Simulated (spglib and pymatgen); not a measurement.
Space group Pm-3m (No. 221); a = b = c = 4.7112 Å, α = β = γ = 90.00°

```json
[
 {"atom": "Ho", "site": "1a", "symmetry": "m-3m", "x": "0.0000", "y": "0.0000", "z": "0.0000"},
 {"atom": "Tl", "site": "3c", "symmetry": "4/mm.m", "x": "0.0000", "y": "0.5000", "z": "0.5000"}
]
```

Task: Do the factor-group analysis of the Γ-point phonons.

Result: Point group m-3m, 4 atoms in the primitive cell, 12 modes. Γ = 3T1u + T2u. Acoustic: T1u. IR active: 2T1u. Raman active: none. Silent: T2u. (Labels as in phonopy's character tables, standard setting.)

Task: State what symmetry allows for the dielectric, piezoelectric and elastic tensors.

Result: 
```
Property                                                                                Value
------------------------  -------------------------------------------------------------------
Point group                                                                              m-3m
Centre of inversion                                                                       yes
Chiral (Sohncke) group                                                                     no
Spontaneous polarisation                                                            forbidden
Dielectric tensor                                       1 independent; non-zero ε11, ε22, ε33
Piezoelectric tensor                                                                 all zero
Elastic tensor            3 independent; non-zero C11, C12, C13, C22, C23, C33, C44, C55, C66
```

(Cartesian frame: a along x, b in the xy plane; Voigt indices.)

Coordinates from mp-2013 of the Materials Project (computed, not measured). By spglib and pymatgen, symprec 0.01 Å.
